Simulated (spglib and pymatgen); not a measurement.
**KNiCl3 structure problem**

The cell below is in an arbitrary setting: basis, origin, orientation and order of atoms are not standard.

```
CELL_PARAMETERS angstrom
      5.90413    10.22625     5.92176
     11.80826     0.00000     0.00000
      0.00000     0.00000    -5.92176
ATOMIC_POSITIONS crystal
  Cl 0.66339 0.63878 0.35033
  Cl 0.49083 0.98516 0.05014
  Cl 0.64952 0.14632 0.20883
  Cl 0.64952 0.98516 0.70883
  Cl 0.66339 0.47883 0.85033
  Cl 0.98329 0.31888 0.17023
  Cl 0.82334 0.31888 0.51028
  Cl 0.99716 0.81134 0.05647
  Cl 0.31701 0.65265 0.37632
  Cl 0.32967 0.14632 0.38898
  Cl 0.31701 0.81134 0.87632
  Cl 0.82334 0.63878 0.01028
  Cl 0.32967 0.30501 0.88898
  Cl 0.15585 0.97250 0.21516
  Cl 0.15585 0.65265 0.71516
  Cl 0.99716 0.97250 0.55647
  Cl 0.49083 0.30501 0.55014
  Cl 0.98329 0.47883 0.67023
  K  0.48870 0.47883 0.10108
  K  0.48870 0.81347 0.60108
  K  0.82334 0.81347 0.43572
  K  0.15798 0.47883 0.27036
  K  0.15798 0.14419 0.77036
  K  0.82334 0.14419 0.93572
  Ni 0.15667 0.81216 0.46763
  Ni 0.49000 0.14549 0.30096
  Ni 0.82334 0.47883 0.75735
  Ni 0.15667 0.81216 0.96763
  Ni 0.82334 0.47883 0.25735
  Ni 0.49000 0.14549 0.80096
```

Problem. Reduce this cell to its standard setting and name the space group.

Solution. Hexagonal, point group 6mm, Pearson symbol hP30; the primitive cell holds 30 atoms. Sites, in one of the equivalent choices of origin:

Space group P6₃cm (No. 185); a = b = 11.808 Å, c = 5.922 Å, α = β = 90.00°, γ = 120.00°

```
atom  site  symmetry       x       y       z
----  ----  --------  ------  ------  ------
K       6c       ..m  0.3346  0.3346  0.3300
Ni      2a       3.m  0.0000  0.0000  0.0084
Ni      4b       3..  0.3333  0.6667  0.1315
Cl     12d         1  0.1738  0.5063  0.3831
Cl      6c       ..m  0.1600  0.1600  0.7555
```

The structure is the DFT-relaxed one (GGA, GGA+U or r2SCAN) of Materials Project entry mp-27366. Analysis: spglib and pymatgen, 0.01 Å.
